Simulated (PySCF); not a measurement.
The scaffold formyl-X carries different groups X. Isolated molecules, 0 K electronic values unless said otherwise. One relaxed conformer stands for each flexible species; it need not be the lowest. Strings in code marks are SMILES.

These are B3LYP-D3(BJ)/def2-TZVP run with PySCF values and carry that method's errors. All candidates: neutral, multiplicity 1. B3LYP has the VWN-RPA correlation part, as in Gaussian. Excitations are Tamm–Dancoff values on a coarser integration grid. The basis has no diffuse functions, so Rydberg states are missing or too high.

```yaml
LUMO: -1.97 eV
HOMO–LUMO gap: 6.20 eV
T1 excitation (TDA): 3.70 eV
```

Identify which member has these values.
A) `CC#CC=O`
B) `N#CCC=O`
C) `CCC=O` (C–C–C–O torsion 124°)
D) `N#CC=O`

B, `N#CCC=O`. The others give `CC#CC=O`: -2.01 eV, 5.56 eV, 3.23 eV; `CCC=O` (C–C–C–O torsion 124°): -1.00 eV, 6.17 eV, 3.66 eV; `N#CC=O`: -3.36 eV, 5.61 eV, 3.14 eV
